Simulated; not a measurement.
# Preparing Li4VO4F (Cc) as a host crystal, part 3 of 3

Before any defect goes in: Li4VO4F (Cc) at rest, and how it screens a charge.

Plane-wave PAW DFT, PBEsol; relaxation of the host's cell and atoms; PAW set soft_1 (the session's first sound run).

So far. Step 3 (Dielectric tensors of the host): The principal values of the electronic dielectric tensor are 2.82, 2.84 and 2.91. The principal values of the static dielectric tensor are 6.13, 6.33 and 7.09.

## Step 6: Defect free supercell relaxed from its symmetric sites

This cell, the one that will hold the defects, is built from the relaxed host. Its coarser k-points can move the atoms a little, so it is relaxed from the symmetric sites, as the reference for the test of stability.

This step: plane-wave PAW DFT, PBEsol; relaxation of the defect-free supercell from its symmetric sites; PAW set soft_1.

File pristine.symmetric/input.yaml:

```yaml
crystal:
  lattice:
    - [5.9349410053, 0.0, 0.0230532042]
    - [0.0, 8.4593796284, 0.0]
    - [-0.0738356849, 0.0, 8.7933218294]
  atoms:
    - { symbol: Li, position: [0.2424123922, 0.8793707809, 0.4217675346] }
    - { symbol: Li, position: [0.7424123922, 0.3793707809, 0.4217675346] }
    - { symbol: Li, position: [0.0684926084, 0.8209011833, 0.7467372413] }
    - { symbol: Li, position: [0.5684926084, 0.3209011833, 0.7467372413] }
    - { symbol: Li, position: [0.3393315882, 0.8091119646, 0.0419798152] }
    - { symbol: Li, position: [0.8393315882, 0.3091119646, 0.0419798152] }
    - { symbol: Li, position: [0.3393315882, 0.1908880354, 0.5419798152] }
    - { symbol: Li, position: [0.8393315882, 0.6908880354, 0.5419798152] }
    - { symbol: Li, position: [0.2424123922, 0.1206292191, 0.9217675346] }
    - { symbol: Li, position: [0.7424123922, 0.6206292191, 0.9217675346] }
    - { symbol: Li, position: [0.3431742354, 0.3964965703, 0.035248113] }
    - { symbol: Li, position: [0.8431742354, 0.8964965703, 0.035248113] }
    - { symbol: Li, position: [0.0684926084, 0.1790988167, 0.2467372413] }
    - { symbol: Li, position: [0.5684926084, 0.6790988167, 0.2467372413] }
    - { symbol: Li, position: [0.3431742354, 0.6035034297, 0.535248113] }
    - { symbol: Li, position: [0.8431742354, 0.1035034297, 0.535248113] }
    - { symbol: V, position: [0.0513255592, 0.5867276059, 0.2286412273] }
    - { symbol: V, position: [0.5513255592, 0.0867276059, 0.2286412273] }
    - { symbol: V, position: [0.0513255592, 0.4132723941, 0.7286412273] }
    - { symbol: V, position: [0.5513255592, 0.9132723941, 0.7286412273] }
    - { symbol: O, position: [0.3019029461, 0.4035394401, 0.6326672715] }
    - { symbol: O, position: [0.8019029461, 0.9035394401, 0.6326672715] }
    - { symbol: O, position: [0.0903961812, 0.326387017, 0.9027276222] }
    - { symbol: O, position: [0.5903961812, 0.826387017, 0.9027276222] }
    - { symbol: O, position: [0.4600628626, 0.8953796797, 0.2467639169] }
    - { symbol: O, position: [0.9600628626, 0.3953796797, 0.2467639169] }
    - { symbol: O, position: [0.3496535386, 0.8133637257, 0.6279654429] }
    - { symbol: O, position: [0.8496535386, 0.3133637257, 0.6279654429] }
    - { symbol: O, position: [0.0903961812, 0.673612983, 0.4027276222] }
    - { symbol: O, position: [0.5903961812, 0.173612983, 0.4027276222] }
    - { symbol: O, position: [0.4600628626, 0.1046203203, 0.7467639169] }
    - { symbol: O, position: [0.9600628626, 0.6046203203, 0.7467639169] }
    - { symbol: O, position: [0.3019029461, 0.5964605599, 0.1326672715] }
    - { symbol: O, position: [0.8019029461, 0.0964605599, 0.1326672715] }
    - { symbol: O, position: [0.3496535386, 0.1866362743, 0.1279654429] }
    - { symbol: O, position: [0.8496535386, 0.6866362743, 0.1279654429] }
    - { symbol: F, position: [0.1166735882, 0.9171966552, 0.933782815] }
    - { symbol: F, position: [0.6166735882, 0.4171966552, 0.933782815] }
    - { symbol: F, position: [0.1166735882, 0.0828033448, 0.433782815] }
    - { symbol: F, position: [0.6166735882, 0.5828033448, 0.433782815] }
basis:
  ecutwfc: 420
  xc_grid: 2
hamiltonian:
  xc: pbesol
  pseudopotentials: { kind: paw, paw: { folder: soft_1 }, xc_functional: pbe }
kpoints:
  mp_grid: { grid: [1, 1, 1], shift: [0.25, 0.25, 0.25] }
scf:
  occupations: { method: fermi_dirac, width: 0.01 }
  max_iter: 80
output:
  forces: true
relax:
  f_tol: 0.01
  max_steps: 60
  escape_saddle: false
checkpoint:
  write: "../pristine.symmetric.run"
  compress: false
  write_wavefunctions: false
  write_every: 100000
```

Launch:

```sh
$ dft run input.yaml --threads 8 --pin off --max-ram 15073MiB --backend cpu --events-out ev --progress --plain --runs-dir out
```

Numbers of over 12 decimals in the logs are rounded to 6 here.

What it wrote:

```text
[...]
Crystal: 40 atoms, lattice volume = 441.491 Å³
Basis set: ecut = 420 eV, 8629 PW (Γ), exchange–correlation on 80×120×120 points (8 copies of the dense FFT grid, shifted against one another)
Bands: 152, of which v1, the nominal top of the filled ones, is band 112 counted from 1 (111 counted from 0)
Symmetry: 2 space group operations
k-points: 1
[...]
SCF iter   1: F=—  HF=-27038.978610 eV  |F-HF|=—  |Δ(HF+E_count)|=         —  Δρ=3.80e-1  dr2=9.46e2  ethr=3.10e-3  ⟨swp⟩=5.0  Hψ=510  notcnv=0  defer=13
[...]
SCF iter  12: F=-27011.572831 eV  HF=-27011.572830 eV  |F-HF|=3.77e-7  |Δ(HF+E_count)|=   5.47e-6  Δρ=1.61e-5  dr2=1.32e-6  ethr=1.12e-9  ⟨swp⟩=3.0  Hψ=468  notcnv=0
SCF 1 converged in 12 iterations: F = -27011.572831 eV  dr2 = 1.32e-6
[...]
relax step   1: F+E_penalty+E_count = -27011.57283070 eV  Δ(F+E_penalty+E_count) = +0.000e0 eV  max|allowed force component| = 1.946e-2 eV/Å  Δτ_max = 0.0000 Å  (12 SCF iters, dr2 threshold 2.50e-6 eV, accepted)
[...]
SCF iter   6: F=-27011.572878 eV  HF=-27011.572878 eV  |F-HF|=1.39e-8  |Δ(HF+E_count)|=   4.90e-8  Δρ=1.64e-6  dr2=1.49e-8  ethr=4.46e-11  ⟨swp⟩=3.0  Hψ=352  notcnv=0
SCF 2 converged in 6 iterations: F = -27011.572878 eV  dr2 = 1.49e-8
relax step   2: F+E_penalty+E_count = -27011.57287804 eV  Δ(F+E_penalty+E_count) = -4.734e-5 eV  max|allowed force component| = 7.799e-3 eV/Å  Δτ_max = 0.0007 Å  (6 SCF iters, accepted)
SCF converged after 6 iterations
Free energy (F): -27011.572878 eV
[...]
Internal energy: -27011.572878 eV  (E = F + TS)
E sigma→0 (E₀):  -27011.572878 eV
Fermi energy:    4.121343 eV
[...]
--- Forces (eV/Å), atoms counted from 1 ---
  atom   1  Li    -0.00153827     0.00023466     0.00015508
  atom   2  Li    -0.00153827     0.00023466     0.00015508
  atom   3  Li     0.00009712    -0.00181419    -0.00014263
  atom   4  Li     0.00009712    -0.00181419    -0.00014263
  atom   5  Li     0.00114281    -0.00078215    -0.00009947
  atom   6  Li     0.00114281    -0.00078215    -0.00009947
  atom   7  Li     0.00031185     0.00180966    -0.00049922
  atom   8  Li     0.00031185     0.00180966    -0.00049922
  atom   9  Li    -0.00136198     0.00019229     0.00017599
  atom  10  Li    -0.00136198     0.00019229     0.00017599
  atom  11  Li     0.00076007     0.00020584     0.00081686
  atom  12  Li     0.00076007     0.00020584     0.00081686
  atom  13  Li     0.00075156    -0.00062905    -0.00018577
  atom  14  Li     0.00075156    -0.00062905    -0.00018577
  atom  15  Li     0.00099451    -0.00085889    -0.00016222
  atom  16  Li     0.00099451    -0.00085889    -0.00016222
  atom  17  V     -0.00109133     0.00779923    -0.00022485
  atom  18  V     -0.00109133     0.00779923    -0.00022485
  atom  19  V     -0.00074355     0.00636973     0.00216013
  atom  20  V     -0.00074355     0.00636973     0.00216013
  atom  21  O     -0.00035825    -0.00005684    -0.00397316
  atom  22  O     -0.00035825    -0.00005684    -0.00397316
  atom  23  O     -0.00224470    -0.00361371    -0.00214238
  atom  24  O     -0.00224470    -0.00361371    -0.00214238
  atom  25  O     -0.00213020    -0.00432142    -0.00210209
  atom  26  O     -0.00213020    -0.00432142    -0.00210209
  atom  27  O     -0.00007121    -0.00137942     0.00070644
  atom  28  O     -0.00007121    -0.00137942     0.00070644
  atom  29  O      0.00003478     0.00013475     0.00067175
  atom  30  O      0.00003478     0.00013475     0.00067175
  atom  31  O      0.00362987    -0.00387231     0.00238843
  atom  32  O      0.00362987    -0.00387231     0.00238843
  atom  33  O      0.00378990    -0.00086732     0.00198091
  atom  34  O      0.00378990    -0.00086732     0.00198091
  atom  35  O     -0.00093839    -0.00074299     0.00155472
  atom  36  O     -0.00093839    -0.00074299     0.00155472
  atom  37  F     -0.00029806     0.00275904    -0.00041613
  atom  38  F     -0.00029806     0.00275904    -0.00041613
  atom  39  F     -0.00074097    -0.00057076    -0.00063858
  atom  40  F     -0.00074097    -0.00057076    -0.00063858
  max |Σ_I F_I| component: 4.77e-5 eV/Å
--- Relaxed structure (2 steps of the walk, 2 accepted, 0 SCFs on fresh bases) ---
  F+E_penalty+E_count = -27011.57287804 eV   max|allowed force component| = 7.799e-3 eV/Å
  atoms:
    - { symbol: Li, position: [0.242396, 0.879364, 0.421777] }
    - { symbol: Li, position: [0.742396, 0.379364, 0.421777] }
    - { symbol: Li, position: [0.068475, 0.820893, 0.746719] }
    - { symbol: Li, position: [0.568475, 0.320893, 0.746719] }
    - { symbol: Li, position: [0.339325, 0.809064, 0.041949] }
    - { symbol: Li, position: [0.839325, 0.309064, 0.041949] }
    - { symbol: Li, position: [0.339346, 0.190885, 0.542012] }
    - { symbol: Li, position: [0.839346, 0.690885, 0.542012] }
    - { symbol: Li, position: [0.242398, 0.120596, 0.921767] }
    - { symbol: Li, position: [0.742398, 0.620596, 0.921767] }
    - { symbol: Li, position: [0.343140, 0.396507, 0.035237] }
    - { symbol: Li, position: [0.843140, 0.896507, 0.035237] }
    - { symbol: Li, position: [0.068514, 0.179133, 0.246760] }
    - { symbol: Li, position: [0.568514, 0.679133, 0.246760] }
    - { symbol: Li, position: [0.343199, 0.603525, 0.535237] }
    - { symbol: Li, position: [0.843199, 0.103525, 0.535237] }
    - { symbol: V, position: [0.051297, 0.586781, 0.228637] }
    - { symbol: V, position: [0.551297, 0.086781, 0.228637] }
    - { symbol: V, position: [0.051375, 0.413281, 0.728646] }
    - { symbol: V, position: [0.551375, 0.913281, 0.728646] }
    - { symbol: O, position: [0.301895, 0.403553, 0.632602] }
    - { symbol: O, position: [0.801895, 0.903553, 0.632602] }
    - { symbol: O, position: [0.090383, 0.326312, 0.902696] }
    - { symbol: O, position: [0.590383, 0.826312, 0.902696] }
    - { symbol: O, position: [0.460009, 0.895409, 0.246721] }
    - { symbol: O, position: [0.960009, 0.395409, 0.246721] }
    - { symbol: O, position: [0.349679, 0.813374, 0.627985] }
    - { symbol: O, position: [0.849679, 0.313374, 0.627985] }
    - { symbol: O, position: [0.090375, 0.673618, 0.402744] }
    - { symbol: O, position: [0.590375, 0.173618, 0.402744] }
    - { symbol: O, position: [0.460135, 0.104608, 0.746821] }
    - { symbol: O, position: [0.960135, 0.604608, 0.746821] }
    - { symbol: O, position: [0.301956, 0.596447, 0.132735] }
    - { symbol: O, position: [0.801956, 0.096447, 0.132735] }
    - { symbol: O, position: [0.349610, 0.186661, 0.127957] }
    - { symbol: O, position: [0.849610, 0.686661, 0.127957] }
    - { symbol: F, position: [0.116649, 0.917185, 0.933775] }
    - { symbol: F, position: [0.616649, 0.417185, 0.933775] }
    - { symbol: F, position: [0.116696, 0.082804, 0.433784] }
    - { symbol: F, position: [0.616696, 0.582804, 0.433784] }
```

The job ended after 3.6 s (8 threads of Arm Neoverse V1, shared host; peak memory 0.73 GiB).

No atom moved by 0.005 Å in the relaxation.

## Step 7: Defect free supercell relaxed from displaced atoms

This step: plane-wave PAW DFT, PBEsol; relaxation of the defect-free supercell from random displacements, a test of the host's stability; PAW set soft_1.

pristine.rattled/input.yaml, as its differences from pristine.symmetric/input.yaml of step 6:

```diff
@@ -61,6 +61,6 @@
   f_tol: 0.01
-  max_steps: 60
-  escape_saddle: false
+  max_steps: 120
+  random_displacement: { amplitude: 0.08, seed: 6810 }
 checkpoint:
-  write: "../pristine.symmetric.run"
+  write: "../pristine.rattled.run"
   compress: false
```

What it wrote:

```text
[...]
Crystal: 40 atoms, lattice volume = 441.491 Å³
Basis set: ecut = 420 eV, 8629 PW (Γ), exchange–correlation on 80×120×120 points (8 copies of the dense FFT grid, shifted against one another)
Bands: 152, of which v1, the nominal top of the filled ones, is band 112 counted from 1 (111 counted from 0)
Symmetry: 1 space group operations
k-points: 1
[...]
SCF iter   1: F=—  HF=-27039.512403 eV  |F-HF|=—  |Δ(HF+E_count)|=         —  Δρ=3.78e-1  dr2=9.62e2  ethr=3.10e-3  ⟨swp⟩=5.0  Hψ=502  notcnv=0  defer=19
[...]
SCF iter  13: F=-27009.624190 eV  HF=-27009.624190 eV  |F-HF|=6.81e-8  |Δ(HF+E_count)|=   2.69e-6  Δρ=1.45e-5  dr2=1.11e-6  ethr=1.12e-9  ⟨swp⟩=4.0  Hψ=426  notcnv=0
SCF 1 converged in 13 iterations: F = -27009.624190 eV  dr2 = 1.11e-6
[...]
relax step   1: F+E_penalty+E_count = -27009.62419003 eV  Δ(F+E_penalty+E_count) = +0.000e0 eV  max|allowed force component| = 6.125e0 eV/Å  Δτ_max = 0.0000 Å  (13 SCF iters, dr2 threshold 2.50e-6 eV, accepted)
[...]
relax step   2: F+E_penalty+E_count = -27011.06711248 eV  Δ(F+E_penalty+E_count) = -1.443e0 eV  max|allowed force component| = 2.785e0 eV/Å  Δτ_max = 0.0637 Å  (8 SCF iters, dr2 threshold 1.00e-4 eV, accepted)
relax step   3: F+E_penalty+E_count = -27011.56200641 eV  Δ(F+E_penalty+E_count) = -4.949e-1 eV  max|allowed force component| = 8.503e-2 eV/Å  Δτ_max = 0.0936 Å  (8 SCF iters, dr2 threshold 1.00e-4 eV, accepted)
relax step   4: F+E_penalty+E_count = -27011.57222728 eV  Δ(F+E_penalty+E_count) = -1.022e-2 eV  max|allowed force component| = 2.756e-2 eV/Å  Δτ_max = 0.0334 Å  (9 SCF iters, dr2 threshold 4.52e-7 eV, accepted)
relax step   5: F+E_penalty+E_count = -27011.57281833 eV  Δ(F+E_penalty+E_count) = -5.911e-4 eV  max|allowed force component| = 1.739e-2 eV/Å  Δτ_max = 0.0089 Å  (8 SCF iters, accepted)
SCF iter   1: F=—  HF=-27011.573321 eV  |F-HF|=—  |Δ(HF+E_count)|=         —  Δρ=2.08e-4  dr2=1.24e-4  ethr=5.66e-7  ⟨swp⟩=2.0  Hψ=263  notcnv=0  defer=32
[...]
SCF iter   6: F=-27011.572900 eV  HF=-27011.572900 eV  |F-HF|=1.83e-8  |Δ(HF+E_count)|=   8.02e-8  Δρ=2.67e-6  dr2=3.51e-8  ethr=4.46e-11  ⟨swp⟩=3.0  Hψ=380  notcnv=0
SCF 6 converged in 6 iterations: F = -27011.572900 eV  dr2 = 3.51e-8
relax step   6: F+E_penalty+E_count = -27011.57289993 eV  Δ(F+E_penalty+E_count) = -8.160e-5 eV  max|allowed force component| = 4.670e-3 eV/Å  Δτ_max = 0.0029 Å  (6 SCF iters, accepted)
SCF converged after 6 iterations
Free energy (F): -27011.572900 eV
[...]
Internal energy: -27011.572900 eV  (E = F + TS)
E sigma→0 (E₀):  -27011.572900 eV
Fermi energy:    4.121450 eV
[...]
--- Forces (eV/Å), atoms counted from 1 ---
  atom   1  Li    -0.00004344    -0.00027457    -0.00029461
  atom   2  Li     0.00050368     0.00080425     0.00008234
  atom   3  Li     0.00059459    -0.00011425     0.00059057
  atom   4  Li    -0.00063548    -0.00042158     0.00058903
  atom   5  Li     0.00024726    -0.00008301     0.00125781
  atom   6  Li     0.00029041     0.00229799     0.00173680
  atom   7  Li     0.00049416    -0.00050115     0.00058204
  atom   8  Li    -0.00013696    -0.00096676     0.00087692
  atom   9  Li     0.00043594    -0.00051752     0.00018397
  atom  10  Li     0.00062992    -0.00023734     0.00088055
  atom  11  Li     0.00001847     0.00002904     0.00053697
  atom  12  Li    -0.00007095    -0.00127281    -0.00011677
  atom  13  Li    -0.00065856     0.00060375     0.00048272
  atom  14  Li     0.00042262     0.00022621    -0.00068635
  atom  15  Li    -0.00078594     0.00025859    -0.00087630
  atom  16  Li    -0.00006347     0.00055883    -0.00006216
  atom  17  V     -0.00467345    -0.00150903    -0.00380895
  atom  18  V     -0.00249067    -0.00150517    -0.00426212
  atom  19  V     -0.00376640     0.00332881    -0.00100743
  atom  20  V     -0.00190091    -0.00061497    -0.00039424
  atom  21  O      0.00065907    -0.00003288    -0.00043436
  atom  22  O      0.00023923     0.00095297     0.00045654
  atom  23  O      0.00024494    -0.00093207    -0.00100200
  atom  24  O      0.00007733     0.00125917    -0.00025506
  atom  25  O      0.00255414     0.00300382     0.00208720
  atom  26  O      0.00134564    -0.00030703     0.00108579
  atom  27  O      0.00208887     0.00054763     0.00088089
  atom  28  O      0.00096678    -0.00057437     0.00052742
  atom  29  O      0.00114369     0.00032690     0.00252663
  atom  30  O      0.00000153    -0.00067407     0.00153912
  atom  31  O      0.00118559     0.00037820     0.00012355
  atom  32  O      0.00111512    -0.00222850     0.00032321
  atom  33  O      0.00039218    -0.00090878    -0.00021850
  atom  34  O     -0.00015427    -0.00026840    -0.00080423
  atom  35  O      0.00212645    -0.00024489     0.00051203
  atom  36  O      0.00166665    -0.00034184     0.00090682
  atom  37  F     -0.00138602     0.00037684    -0.00216017
  atom  38  F     -0.00116902    -0.00049970    -0.00191866
  atom  39  F     -0.00052637    -0.00001700    -0.00025846
  atom  40  F     -0.00112692     0.00010602    -0.00032026
  max |Σ_I F_I| component: 1.45e-4 eV/Å
--- Relaxed structure (6 steps of the walk, 6 accepted, 0 SCFs on fresh bases) ---
  F+E_penalty+E_count = -27011.57289993 eV   max|allowed force component| = 4.670e-3 eV/Å
  atoms:
    - { symbol: Li, position: [0.241866, 0.878797, 0.421624] }
    - { symbol: Li, position: [0.741926, 0.378769, 0.421611] }
    - { symbol: Li, position: [0.068105, 0.820299, 0.746606] }
    - { symbol: Li, position: [0.568275, 0.320281, 0.746581] }
    - { symbol: Li, position: [0.339034, 0.808381, 0.041717] }
    - { symbol: Li, position: [0.839015, 0.308276, 0.041710] }
    - { symbol: Li, position: [0.339007, 0.190345, 0.541882] }
    - { symbol: Li, position: [0.839116, 0.690326, 0.541836] }
    - { symbol: Li, position: [0.242148, 0.120012, 0.921695] }
    - { symbol: Li, position: [0.742122, 0.619980, 0.921676] }
    - { symbol: Li, position: [0.342868, 0.395951, 0.035114] }
    - { symbol: Li, position: [0.842832, 0.895961, 0.035127] }
    - { symbol: Li, position: [0.068219, 0.178593, 0.246637] }
    - { symbol: Li, position: [0.568169, 0.678581, 0.246665] }
    - { symbol: Li, position: [0.342977, 0.602953, 0.535160] }
    - { symbol: Li, position: [0.842913, 0.102921, 0.535123] }
    - { symbol: V, position: [0.050961, 0.586233, 0.228513] }
    - { symbol: V, position: [0.550910, 0.086210, 0.228570] }
    - { symbol: V, position: [0.051166, 0.412667, 0.728520] }
    - { symbol: V, position: [0.551072, 0.912657, 0.728478] }
    - { symbol: O, position: [0.301642, 0.402921, 0.632408] }
    - { symbol: O, position: [0.801516, 0.902874, 0.632320] }
    - { symbol: O, position: [0.090081, 0.325548, 0.902507] }
    - { symbol: O, position: [0.590066, 0.825501, 0.902442] }
    - { symbol: O, position: [0.459409, 0.894836, 0.246455] }
    - { symbol: O, position: [0.959490, 0.394863, 0.246443] }
    - { symbol: O, position: [0.349211, 0.812883, 0.627828] }
    - { symbol: O, position: [0.849389, 0.312854, 0.627829] }
    - { symbol: O, position: [0.090058, 0.672977, 0.402650] }
    - { symbol: O, position: [0.589997, 0.172985, 0.402699] }
    - { symbol: O, position: [0.460069, 0.103992, 0.746847] }
    - { symbol: O, position: [0.960090, 0.603998, 0.746833] }
    - { symbol: O, position: [0.301687, 0.595841, 0.132671] }
    - { symbol: O, position: [0.801663, 0.095799, 0.132755] }
    - { symbol: O, position: [0.349301, 0.186182, 0.127907] }
    - { symbol: O, position: [0.849293, 0.686196, 0.127891] }
    - { symbol: F, position: [0.116358, 0.916687, 0.933670] }
    - { symbol: F, position: [0.616394, 0.416643, 0.933662] }
    - { symbol: F, position: [0.116351, 0.082265, 0.433660] }
    - { symbol: F, position: [0.616406, 0.582243, 0.433678] }
```

Run time: 10 s. Hardware: 8 threads; peak memory 0.74 GiB; 69 s of CPU time.

Relaxation path:

| step | energy less that of the first step (eV) | largest force component (eV/Å) |
| --- | --- | --- |
| 1 | 0.0000 | 6.1254 |
| 2 | -1.4429 | 2.7847 |
| 3 | -1.9378 | 0.0850 |
| 4 | -1.9480 | 0.0276 |
| 5 | -1.9486 | 0.0174 |
| 6 | -1.9487 | 0.0047 |

The relaxation ends 49 meV an atom lower than the displaced start, with a largest force component of 0.0047 eV/Å.

## Step 8: Summary of results

```
primitive cell vectors, lengths                                      : 5.167, 5.167, 8.794 Å
electronic dielectric constant                                       : principal values (2.82, 2.84, 2.91)
static dielectric constant                                           : principal values (6.13, 6.33, 7.09)
gap on the k-mesh of the response run (PBEsol)                       : 4.07 eV
supercell relaxed in its symmetry less the displaced and relaxed one : 0.000 eV
energy an atom at one point at (¼, ¼, ¼) less that on the dense mesh : 0.000 eV
```

**Reading.** Step 7: The energy fell by 1.949 eV from the randomly displaced start; the atoms end within 0.005 Å of the sites as typed, once the mean shift is taken out. The displaced cell ends within 0.01 eV of the symmetric one relaxed in its symmetry, so no lower structure shows in this supercell. The k-mesh can miss the band edges, so this gap is an upper bound at this level. All at zero temperature.

[Logs are printed without paths, hosts, clocks, repeated set-up lines and the standing remarks that a program may print on its own settings, such as how far it seeks lower states.]

[Hosts, paths, dates, database ids (printed as entryN), source tags and the programs' standing remarks are cut or masked in the printed files.]

[Runs of the host that timed out are not shown.]

[For some hosts the program warned that the k-mesh of the response run may be too coarse for force constants and the static dielectric constant; such warnings are not always shown.]
